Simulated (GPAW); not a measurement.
**1T-GeClI monolayer: work function by functional and basis**

Aim: the work function of both faces of 1T-GeClI monolayer, and its spread over functionals and bases. Where a layer proves gapped, the work function hangs on where the smearing puts the Fermi level, and the band edges take its place.

Calculated with GPAW 26.7.0; GPAW, PAW setups; layer in a repeated cell with vacuum, relaxation of atoms and in-plane cell, in the first sound run; inputs show where later runs differ.

Most raw output is cut from this account.

## (1) The structure

The cell holds 3 atoms: 1 I, 1 Ge and 1 Cl. Its edges and angles: a = 3.684 Å, b = 3.684 Å, c = 18.301 Å, α = 90.0°, β = 90.0°, γ = 120.0°. Vacuum lies along c.

## (2) Relaxation

Forces are removed first; all later runs use this geometry.

Contents of run.py:

```python
import json
import numpy as np
from ase import Atoms
from ase.filters import FrechetCellFilter
from ase.optimize import BFGS
from gpaw import GPAW, PW

slab = Atoms(
    ['I', 'Ge', 'Cl'],
    positions=[
        [1.84214, 1.06356, 8.00000],
        [0.00000, 0.00000, 9.40637],
        [-0.00000, 2.12711, 10.30080]],
    cell=[[3.68427, 0.0, 0.0], [-1.84214, 3.19067, 0.0], [0.0, 0.0, 18.3008]],
    pbc=[True, True, True])

slab.calc = GPAW(mode=PW(600), xc='PBE', kpts={'size': (9, 9, 1), 'gamma': True},
                 occupations={'name': 'fermi-dirac', 'width': 0.05}, nbands='200%',
                 convergence={'density': 1e-05}, maxiter=200,
                 symmetry={'tolerance': 1e-3}, txt='slab.txt')
result = {}
# The in-plane cell is free; stress needs a cell that repeats along all three vectors
path = []
opt = BFGS(FrechetCellFilter(slab, mask=[1, 1, 0, 0, 0, 1]), maxstep=0.2)
opt.attach(lambda: path.append((slab.get_potential_energy(), slab.positions.tolist(), slab.get_forces().tolist())))
result['relaxed'] = bool(opt.run(fmax=0.02, steps=45))
result['path'] = path
result['cell'] = slab.cell.tolist()
print('in-plane lattice', slab.cell.cellpar().round(4)[[0, 1, 5]])
energy = slab.get_potential_energy()
fermi = slab.calc.get_fermi_level()
v = slab.calc.get_electrostatic_potential().mean((0, 1)) - fermi
n = slab.calc.get_pseudo_density().mean((0, 1))
L = slab.cell[2, 2]
z = np.arange(len(v)) * L / len(v)
low, high = slab.positions[:, 2].min(), slab.positions[:, 2].max()
below, above = np.interp([low - 5.8, high + 5.8], z, v)
slopes = [np.interp(x, z, np.gradient(v, z)) for x in (low - 5.8, high + 5.8)]
eps = np.array([[slab.calc.get_eigenvalues(k, s) for k in range(len(slab.calc.get_ibz_k_points()))]
                for s in range(slab.calc.get_number_of_spins())]) - fermi
top, bottom = eps[eps < 0].max(), eps[eps > 0].min()
dipole = slab.get_dipole_moment()[2]
print(f'energy {energy:.4f} eV, Fermi level {fermi:.4f} eV, dipole {dipole:.5f} e A')
print(f'potential 5.8 A off the faces, from the Fermi level: lower {below:.4f} eV, upper {above:.4f} eV')
print(f'slope of the potential there: lower {slopes[0]:.5f}, upper {slopes[1]:.5f} eV/A')
print(f'nearest levels on the mesh: {top:.4f} and {bottom:.4f} eV')
print('magnetic moment', round(slab.get_magnetic_moment(), 3))
result.update(energy=energy, fermi=fermi, dipole=dipole, below=below, above=above, slopes=slopes, edges=[top, bottom],
              z=z.tolist(), v=v.tolist(), n=n.tolist(), positions=slab.positions.tolist(),
              forces=slab.get_forces(apply_constraint=False).tolist(), moments=slab.get_magnetic_moments().tolist())
json.dump(result, open('result.json', 'w'))
```

Launch:

```console
$ OMP_NUM_THREADS=1 OPENBLAS_NUM_THREADS=1 python run.py
```

It took 7.9 min on 1 thread of Arm Neoverse V2, shared host; peak memory 0.4 GiB.

Numbers from this step:

```yaml
dipole_along_the_normal: -0.07555 e·Å
levels_nearest_the_fermi_level_on_the_mesh: -1.542, 1.054 eV from the Fermi level
```

Electrostatic potential energy of an electron (without an applied field's), less the Fermi level, planar mean against z:

| z (Å) | electrostatic potential energy of an electron (without an applied field's), less the Fermi level, planar mean (eV) |
| --- | --- |
| 0 | 5.02 |
| 1 | 4.97 |
| 2 | 4.92 |
| 3 | 4.87 |
| 4 | 4.81 |
| 5 | 4.74 |
| 6 | 4.20 |
| 7 | -4.25 |
| 8 | -8.06 |
| 9 | -5.26 |
| 10 | -3.55 |
| 11 | -5.71 |
| 12 | 4.86 |
| 13 | 5.27 |
| 14 | 5.24 |
| 15 | 5.19 |
| 16 | 5.14 |
| 17 | 5.09 |
| 18 | 5.04 |

The pseudo valence density, planar mean oscillates, so the rows of the table below give means over windows of 1 Å about each position, cut where the curve ends. Its maxima inside the range that stand out by 2 % of the span (Å: e/Å³): 7.1: 0.257, 8.0: 0.287, 10.5: 0.369, 11.0: 0.325. Its minima: 7.5: 0.132, 9.4: 0.0176, 10.8: 0.314.

The pseudo valence density, planar mean by z; means over each step:

```
z (Å)  pseudo valence density, planar mean (e/Å³)
    3                                      4.6e-6
    4                                      9.3e-5
    5                                     0.00190
    6                                      0.0358
    7                                       0.195
    8                                       0.229
    9                                       0.155
   10                                       0.270
   11                                       0.289
   12                                      0.0452
   13                                     0.00170
   14                                      6.5e-5
   15                                      2.6e-6
```

The relaxation lowered the energy of the cell by 3.52 eV (energies extrapolated to zero smearing; the optimiser's log prints free energies). The largest force left on a free atom is 0.0058 eV/Å.

## (3) The slab's potential

The work function is the vacuum plateau of the electrostatic potential less the Fermi level; a dipole layer lets the two faces have plateaus of their own.

This step: GPAW, PAW setups; slab in vacuum (GPAW 26.7.0).

The cell differs from the one that the last finished run ended in (c 18.301 → 19.177 Å).

run.py, as its differences from that of step 2:

```diff
@@ -3,4 +3,2 @@
 from ase import Atoms
-from ase.filters import FrechetCellFilter
-from ase.optimize import BFGS
 from gpaw import GPAW, PW
@@ -10,21 +8,14 @@
     positions=[
-        [1.84214, 1.06356, 8.00000],
-        [0.00000, 0.00000, 9.40637],
-        [-0.00000, 2.12711, 10.30080]],
-    cell=[[3.68427, 0.0, 0.0], [-1.84214, 3.19067, 0.0], [0.0, 0.0, 18.3008]],
-    pbc=[True, True, True])
+        [2.06129, 1.19009, 8.00000],
+        [0.00000, -0.00000, 9.83776],
+        [0.00000, 2.38016, 11.17703]],
+    cell=[[4.12257, 0.0, 0.0], [-2.06129, 3.57025, 0.0], [0.0, 0.0, 19.177]],
+    pbc=[True, True, False])
 
-slab.calc = GPAW(mode=PW(600), xc='PBE', kpts={'size': (9, 9, 1), 'gamma': True},
+slab.calc = GPAW(mode=PW(400), xc='PBE', kpts={'size': (9, 9, 1), 'gamma': True},
                  occupations={'name': 'fermi-dirac', 'width': 0.05}, nbands='200%',
                  convergence={'density': 1e-05}, maxiter=200,
+                 poissonsolver={'dipolelayer': 'xy'},
                  symmetry={'tolerance': 1e-3}, txt='slab.txt')
 result = {}
-# The in-plane cell is free; stress needs a cell that repeats along all three vectors
-path = []
-opt = BFGS(FrechetCellFilter(slab, mask=[1, 1, 0, 0, 0, 1]), maxstep=0.2)
-opt.attach(lambda: path.append((slab.get_potential_energy(), slab.positions.tolist(), slab.get_forces().tolist())))
-result['relaxed'] = bool(opt.run(fmax=0.02, steps=45))
-result['path'] = path
-result['cell'] = slab.cell.tolist()
-print('in-plane lattice', slab.cell.cellpar().round(4)[[0, 1, 5]])
 energy = slab.get_potential_energy()
```

It took 15 s on 1 thread; peak memory 0.22 GiB.

Numbers from this step:

- dipole along the normal: -0.05523 e·Å
- levels nearest the Fermi level on the mesh: -1.602, 0.9956 eV from the Fermi level
- upper work function: 5.318 eV
- lower work function: 4.630 eV
- upper ionisation energy: 6.920 eV

The electrostatic potential energy of an electron (without an applied field's), less the Fermi level, planar mean by z:

| z (Å) | electrostatic potential energy of an electron (without an applied field's), less the Fermi level, planar mean (eV) |
| --- | --- |
| 0.0 | 4.97 |
| 0.5 | 4.63 |
| 1.0 | 4.63 |
| 1.5 | 4.63 |
| 2.0 | 4.63 |
| 2.5 | 4.63 |
| 3.0 | 4.63 |
| 3.5 | 4.63 |
| 4.0 | 4.63 |
| 4.5 | 4.63 |
| 5.0 | 4.62 |
| 5.5 | 4.60 |
| 6.0 | 4.49 |
| 6.5 | 4.00 |
| 7.0 | 1.87 |
| 7.5 | -5.77 |
| 8.0 | -15.1 |
| 8.5 | -6.76 |
| 9.0 | -1.67 |
| 9.5 | -6.33 |
| 10.0 | -8.97 |
| 10.5 | -3.40 |
| 11.0 | -8.65 |
| 11.5 | -4.19 |
| 12.0 | 3.26 |
| 12.5 | 4.93 |
| 13.0 | 5.24 |
| 13.5 | 5.30 |
| 14.0 | 5.31 |
| 14.5 | 5.32 |
| 15.0 | 5.32 |
| 15.5 | 5.32 |
| 16.0 | 5.32 |
| 16.5 | 5.32 |
| 17.0 | 5.32 |
| 17.5 | 5.32 |
| 18.0 | 5.32 |
| 18.5 | 5.32 |
| 19.0 | 5.15 |

Pseudo valence density, planar mean against z:

```
z (Å)  pseudo valence density, planar mean (e/Å³)
 0.00                                      1.3e-6
 0.64                                     -1.3e-6
 1.28                                      1.3e-6
 1.92                                     -1.2e-6
 2.56                                      1.5e-6
 3.20                                      4.6e-7
 3.84                                      1.2e-5
 4.47                                      7.2e-5
 5.33                                      9.3e-4
 5.97                                     0.00629
 6.61                                      0.0415
 7.24                                       0.201
 7.88                                       0.145
 8.52                                       0.292
 9.16                                       0.216
 9.80                                      0.0190
10.44                                       0.304
11.08                                       0.331
11.72                                       0.243
12.36                                      0.0382
13.00                                     0.00442
13.64                                      5.3e-4
14.49                                      3.3e-5
15.13                                      3.2e-6
15.77                                      1.6e-6
16.41                                     -1.1e-6
17.05                                      1.2e-6
17.69                                     -1.2e-6
18.32                                      1.3e-6
18.96                                     -1.3e-6
```

The layer is gapped, so the Fermi level lies somewhere inside the gap, set by smearing and numerics, and these work functions are no property of the material; the band edges below the vacuum level are. The potential is flat to 1.2e-4 eV/Å where it is read, so the vacuum is wide enough.

## (4) Self-consistent run: xc = "LDA"

The same geometry under LDA, to see how far the functional moves the levels against the vacuum.

run.py, as its differences from that of step 3:

```diff
@@ -14,3 +14,3 @@
 
-slab.calc = GPAW(mode=PW(400), xc='PBE', kpts={'size': (9, 9, 1), 'gamma': True},
+slab.calc = GPAW(mode=PW(400), xc='LDA', kpts={'size': (9, 9, 1), 'gamma': True},
                  occupations={'name': 'fermi-dirac', 'width': 0.05}, nbands='200%',
```

Run time: 15 s. Hardware: 1 thread; peak memory 0.22 GiB.

Numbers from this step:

| Property | Result |
| --- | --- |
| dipole along the normal | -0.05434 e·Å |
| levels nearest the Fermi level on the mesh | -1.518, 0.9578 eV from the Fermi level |
| upper work function | 5.643 eV |
| lower work function | 4.966 eV |
| upper ionisation energy | 7.161 eV |

The electrostatic potential energy of an electron (without an applied field's), less the Fermi level, planar mean by z:

| z (Å) | electrostatic potential energy of an electron (without an applied field's), less the Fermi level, planar mean (eV) |
| --- | --- |
| 0.0 | 5.30 |
| 0.5 | 4.97 |
| 1.0 | 4.97 |
| 1.5 | 4.97 |
| 2.0 | 4.97 |
| 2.5 | 4.97 |
| 3.0 | 4.97 |
| 3.5 | 4.97 |
| 4.0 | 4.97 |
| 4.5 | 4.96 |
| 5.0 | 4.96 |
| 5.5 | 4.93 |
| 6.0 | 4.83 |
| 6.5 | 4.34 |
| 7.0 | 2.21 |
| 7.5 | -5.41 |
| 8.0 | -14.7 |
| 8.5 | -6.36 |
| 9.0 | -1.25 |
| 9.5 | -5.89 |
| 10.0 | -8.54 |
| 10.5 | -3.00 |
| 11.0 | -8.30 |
| 11.5 | -3.87 |
| 12.0 | 3.57 |
| 12.5 | 5.26 |
| 13.0 | 5.57 |
| 13.5 | 5.63 |
| 14.0 | 5.64 |
| 14.5 | 5.64 |
| 15.0 | 5.64 |
| 15.5 | 5.64 |
| 16.0 | 5.64 |
| 16.5 | 5.64 |
| 17.0 | 5.64 |
| 17.5 | 5.64 |
| 18.0 | 5.64 |
| 18.5 | 5.64 |
| 19.0 | 5.47 |

The pseudo valence density, planar mean oscillates, so the rows of the table below give means over windows of 1 Å about each position, cut where the curve ends. Its maxima inside the range that stand out by 2 % of the span (Å: e/Å³): 7.5: 0.259, 8.5: 0.293, 10.9: 0.369. Its minima: 8.1: 0.144, 9.8: 0.0189.

The pseudo valence density, planar mean by z; means over each step:

```csv
z (Å),"pseudo valence density, planar mean (e/Å³)"
4,2.4e-5
5,5.1e-4
6,0.0107
7,0.132
8,0.205
9,0.231
10,0.158
11,0.335
12,0.143
13,0.00760
14,2.6e-4
15,9.1e-6
```

Force by atom:

```csv
atom,x (eV/Å),y (eV/Å),z (eV/Å),size
I1,0.000,0.000,0.389,0.389
Ge2,0.000,0.000,-0.001,0.001
Cl3,0.000,0.000,-0.388,0.388
```

The highest filled level lies 1.52 eV under the Fermi level, so the ionisation energy from the upper face is 5.643 + 1.52 = 7.161 eV, against 6.920 eV in the base run.

## (5) OptPBE vdW: xc = "optPBE-vdW"

The same geometry under optPBE-vdW, to see how far the functional moves the levels against the vacuum (the van der Waals functionals take revPBE setups).

run.py, as its differences from that of step 4:

```diff
@@ -14,3 +14,3 @@
 
-slab.calc = GPAW(mode=PW(400), xc='LDA', kpts={'size': (9, 9, 1), 'gamma': True},
+slab.calc = GPAW(mode=PW(400), xc='optPBE-vdW', kpts={'size': (9, 9, 1), 'gamma': True},
                  occupations={'name': 'fermi-dirac', 'width': 0.05}, nbands='200%',
```

The job ended after 25 s (1 thread; peak memory 0.41 GiB).

This step gave:

- dipole along the normal: -0.05458 e·Å
- levels nearest the Fermi level on the mesh: -1.662, 0.9839 eV from the Fermi level
- upper work function: 5.470 eV
- lower work function: 4.790 eV
- upper ionisation energy: 7.132 eV

Table of electrostatic potential energy of an electron (without an applied field's), less the Fermi level, planar mean by z:

z (Å), electrostatic potential energy of an electron (without an applied field's), less the Fermi level, planar mean (eV) and a bar from the least value:
```
      0.0        5.1 ##############################
      0.5        4.8 #############################
      1.0        4.8 #############################
      1.5        4.8 #############################
      2.0        4.8 #############################
      2.5        4.8 #############################
      3.0        4.8 #############################
      3.5        4.8 #############################
      4.0        4.8 #############################
      4.5        4.8 #############################
      5.0        4.8 #############################
      5.5        4.7 #############################
      6.0        4.6 #############################
      6.5        4.1 ############################
      7.0        1.9 #########################
      7.5       -5.7 ##############
      8.0      -15.1 
      8.5       -6.8 ############
      9.0       -1.7 ###################
      9.5       -6.4 #############
     10.0       -9.0 #########
     10.5       -3.4 #################
     11.0       -8.6 #########
     11.5       -4.1 ################
     12.0        3.3 ###########################
     12.5        5.1 #############################
     13.0        5.4 ##############################
     13.5        5.5 ##############################
     14.0        5.5 ##############################
     14.5        5.5 ##############################
     15.0        5.5 ##############################
     15.5        5.5 ##############################
     16.0        5.5 ##############################
     16.5        5.5 ##############################
     17.0        5.5 ##############################
     17.5        5.5 ##############################
     18.0        5.5 ##############################
     18.5        5.5 ##############################
     19.0        5.3 ##############################
```

The highest filled level lies 1.66 eV under the Fermi level, so the ionisation energy from the upper face is 5.470 + 1.66 = 7.132 eV, against 6.920 eV in the base run.

## (6) Self-consistent run: xc = "revPBE"

The same geometry under revPBE, to see how far the functional moves the levels against the vacuum.

run.py, as its differences from that of step 5:

```diff
@@ -14,3 +14,3 @@
 
-slab.calc = GPAW(mode=PW(400), xc='optPBE-vdW', kpts={'size': (9, 9, 1), 'gamma': True},
+slab.calc = GPAW(mode=PW(400), xc='revPBE', kpts={'size': (9, 9, 1), 'gamma': True},
                  occupations={'name': 'fermi-dirac', 'width': 0.05}, nbands='200%',
```

Run time: 16 s. Hardware: 1 thread; peak memory 0.23 GiB.

This step gave:

| Quantity | Value |
| --- | --- |
| dipole along the normal | -0.05502 e·Å |
| levels nearest the Fermi level on the mesh | -1.660, 0.9961 eV from the Fermi level |
| upper work function | 5.164 eV |
| lower work function | 4.479 eV |
| upper ionisation energy | 6.824 eV |

The highest filled level lies 1.66 eV under the Fermi level, so the ionisation energy from the upper face is 5.164 + 1.66 = 6.824 eV, against 6.920 eV in the base run.

## (7) Self-consistent run: xc = "RPBE"

The same geometry under RPBE, to see how far the functional moves the levels against the vacuum.

run.py, as its differences from that of step 6:

```diff
@@ -14,3 +14,3 @@
 
-slab.calc = GPAW(mode=PW(400), xc='revPBE', kpts={'size': (9, 9, 1), 'gamma': True},
+slab.calc = GPAW(mode=PW(400), xc='RPBE', kpts={'size': (9, 9, 1), 'gamma': True},
                  occupations={'name': 'fermi-dirac', 'width': 0.05}, nbands='200%',
```

Wall time 17 s (1 thread); peak memory 0.23 GiB.

Numbers from this step:

| Item | Value |
| --- | --- |
| dipole along the normal | -0.05538 e·Å |
| levels nearest the Fermi level on the mesh | -1.663, 1.006 eV from the Fermi level |
| upper work function | 5.165 eV |
| lower work function | 4.475 eV |
| upper ionisation energy | 6.828 eV |

The highest filled level lies 1.66 eV under the Fermi level, so the ionisation energy from the upper face is 5.165 + 1.66 = 6.828 eV, against 6.920 eV in the base run.

## (8) Self-consistent run: xc = "vdW-DF2"

The same geometry under vdW-DF2, to see how far the functional moves the levels against the vacuum (the van der Waals functionals take revPBE setups).

run.py, as its differences from that of step 7:

```diff
@@ -14,3 +14,3 @@
 
-slab.calc = GPAW(mode=PW(400), xc='RPBE', kpts={'size': (9, 9, 1), 'gamma': True},
+slab.calc = GPAW(mode=PW(400), xc='vdW-DF2', kpts={'size': (9, 9, 1), 'gamma': True},
                  occupations={'name': 'fermi-dirac', 'width': 0.05}, nbands='200%',
```

The job ended after 26 s (1 thread; peak memory 0.42 GiB).

Numbers from this step:

```yaml
dipole_along_the_normal: -0.05622 e·Å
levels_nearest_the_fermi_level_on_the_mesh: -1.221, 1.074 eV from the Fermi level
upper_work_function: 6.114 eV
lower_work_function: 5.415 eV
upper_ionisation_energy: 7.335 eV
```

The highest filled level lies 1.22 eV under the Fermi level, so the ionisation energy from the upper face is 6.114 + 1.22 = 7.335 eV, against 6.920 eV in the base run.

## (9) Real-space grid: mode = "fd"

A real-space grid is a second complete basis, so it checks the plane-wave result.

run.py, as its differences from that of step 8:

```diff
@@ -3,3 +3,3 @@
 from ase import Atoms
-from gpaw import GPAW, PW
+from gpaw import GPAW
 
@@ -14,3 +14,3 @@
 
-slab.calc = GPAW(mode=PW(400), xc='vdW-DF2', kpts={'size': (9, 9, 1), 'gamma': True},
+slab.calc = GPAW(mode='fd', h=0.18, xc='PBE', kpts={'size': (9, 9, 1), 'gamma': True},
                  occupations={'name': 'fermi-dirac', 'width': 0.05}, nbands='200%',
```

Wall time 57 s (1 thread); peak memory 0.45 GiB.

Numbers from this step:

```yaml
dipole_along_the_normal: -0.05592 e·Å
levels_nearest_the_fermi_level_on_the_mesh: -1.578, 1.019 eV from the Fermi level
upper_work_function: 5.341 eV
lower_work_function: 4.653 eV
upper_ionisation_energy: 6.919 eV
```

(Part 1 of 2 ends here.)

[Logs are printed without paths, hosts, clocks, repeated set-up lines and the standing remarks that a program may print on its own settings, such as how far it seeks lower states.]

[Hosts, paths, dates, database ids (printed as entryN), source tags and the programs' standing remarks are cut or masked in the printed files.]
